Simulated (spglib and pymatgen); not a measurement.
Film: VW3, Fm-3m (No. 225), a = b = c = 6.2502 Å, α = β = γ = 90.00°.

Substrate: GaN, P6₃mc (No. 186), a = b = 3.1889 Å, c = 5.1924 Å, α = β = 90.00°, γ = 120.00°; face (100).

Question: How well do low-index faces of VW3 match GaN (100)? Give a small common cell within about 3 % in length and 1 % in angle.

Answer: One answer among several that fit: lattice matching after Zur and McGill, cells up to 250 Å², about 3 % in length and 1 % in angle, strain as put on the film; geometry alone, chemistry at the interface ignored.

```csv
film face,film meshes,substrate meshes,area (Å²),side 1 (Å),side 2 (Å),angle (°),strain 1 (%),strain 2 (%)
(001),5,6,99.3,6.38,15.90,78.4,+2.0,-0.2
(110),6,10,165.6,6.38,25.96,90.0,+2.0,-2.1
(111),none,–,–,–,–,–,–,–
(211),5,14,231.8,13.77,16.83,89.9,-1.5,-1.7
```

GaN: Coordinates from mp-804 of the Materials Project (computed, not measured).

Coordinates from mp-1187702 of the Materials Project (computed, not measured). (spglib and pymatgen; tolerance 0.01 Å.)
